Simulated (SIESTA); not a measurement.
Input and output of a self-consistent single point for the (100) slab of CaO (cut from a parent of space group no. 225; 8 atoms in the cell) (SIESTA).

Level of theory: SIESTA with GGA PBE, numerical atomic orbitals DZP, PseudoDojo PBE standard norm-conserving potentials (rewritten from UPF to PSML).

```
CELL_PARAMETERS angstrom
      3.41139     0.00000     0.00000
     -3.41139     3.41139     0.00000
      0.00000     0.00000    21.23662
ATOMIC_POSITIONS crystal
  Ca 0.00000 0.00000 0.44321
  Ca 0.00000 0.50000 0.32962
  Ca 0.00000 0.00000 0.67038
  Ca 0.00000 0.50000 0.55679
  O  0.00000 0.00000 0.32962
  O  0.00000 0.50000 0.44321
  O  0.00000 0.00000 0.55679
  O  0.00000 0.50000 0.67038
```

Reference input (self-consistent single point, DFT, GGA PBE, numerical atomic orbitals DZP, PseudoDojo PBE standard norm-conserving potentials (rewritten from UPF to PSML)): XC.functional = GGA; XC.authors = PBE; potentials = PseudoDojo PBE standard; PAO.BasisSize = DZP; PAO.EnergyShift = 0.01 Ry; MeshCutoff = 350 Ry; kgrid.MonkhorstPack = 5 5 1; OccupationFunction = FD; ElectronicTemperature = 232.09 K; MaxSCFIterations = 150; SCF.Mixer.Method = Pulay; SCF.Mixer.Weight = 0.25. This run's input differs from it in these lines:

```diff
@@ -34,4 +34,4 @@
 %block kgrid.MonkhorstPack
-    5   0   0  0.0
-    0   5   0  0.0
+   16   0   0  0.0
+    0  16   0  0.0
     0   0   1  0.0
```

Log, with long lists cut:

```
        iscf     Eharris(eV)        E_KS(eV)     FreeEng(eV)     dDmax    Ef(eV) dHmax(eV)
   scf:    1    -5961.671869    -6004.930250    -6004.930250  1.484805 -8.668701 14.884509
   scf:    2    -6022.436636    -6015.697209    -6015.697209  0.401431 -6.010829  5.305987
   scf:    3    -6016.617381    -6016.673834    -6016.673834  0.263628 -3.445978  0.734031
   scf:    4    -6016.775627    -6016.754194    -6016.754194  0.054738 -3.544781  0.551550
   scf:    5    -6016.774687    -6016.766938    -6016.766938  0.023371 -3.620852  0.144127
   scf:    6    -6016.771449    -6016.769598    -6016.769598  0.013647 -3.669137  0.033288
   scf:    7    -6016.769433    -6016.769649    -6016.769649  0.002871 -3.664348  0.052166
   scf:    8    -6016.769787    -6016.769740    -6016.769740  0.001921 -3.659004  0.010669
   scf:    9    -6016.769745    -6016.769744    -6016.769744  0.000503 -3.656277  0.000997
   scf:   10    -6016.769744    -6016.769744    -6016.769744  0.000039 -3.655910  0.000489
SCF Convergence by DM+H criterion
max |DM_out - DM_in|         :     0.0000394525
max |H_out - H_in|      (eV) :     0.0004892939
SCF cycle converged after 10 iterations

Using DM_out to compute the final energy and forces

siesta: E_KS(eV) =            -6016.7697

siesta: E_KS - E_eggbox =     -6016.7697

siesta: Atomic forces (eV/Ang):
     1   -0.000000    0.000000    0.013129
     2   -0.000000    0.000000   -0.572225
     3   -0.000000   -0.000000    0.572225
     4   -0.000000    0.000000   -0.013129
     5   -0.000000   -0.000000   -0.084655
     6   -0.000000    0.000000   -0.025463
     7   -0.000000    0.000000    0.025463
     8   -0.000000    0.000000    0.084655
   Tot   -0.000000    0.000000   -0.000000
   Max    0.572225
   Res    0.167190    sqrt( Sum f_i^2 / 3N )
   Max    0.572225    constrained

   [... lines left out ...]
siesta: FreeEng =     -6016.769744
   [... lines left out ...]

siesta: Cell volume =        247.142431 Ang**3

siesta: Pressure (static):
siesta:                Solid            Molecule  Units
siesta:           0.00015863          0.00008837  Ry/Bohr**3
siesta:           0.01456517          0.00811362  eV/Ang**3
siesta:          23.33597103         12.99945920  kBar

siesta: Electric dipole (a.u.)  =    0.000000    0.000000    0.000000
siesta: Electric dipole (Debye) =    0.000000    0.000000    0.000000
```

The run converged in 10 iterations. Against the reference run the free energy falls by 1.1 meV/atom, the largest force hardly changes (0.575 to 0.572 eV/Å) and the gap on the mesh hardly changes (3.058 to 3.060 eV).

The starting cell has typed, rounded lattice constants, without a prior relaxation at this level. The slab is cut from that crystal, and its faces are unrelaxed. Its lattice was rescaled by up to half a per cent. Spin polarisation is off, though cut faces can carry moments; a gap of a slab can lie between surface states. Values carry the incompleteness of an atom-centred basis. The basis of the alkali or alkaline-earth atoms may lack their empty d shell, which can raise the gap.

Cost on one core of a shared machine: roughly 40 s.
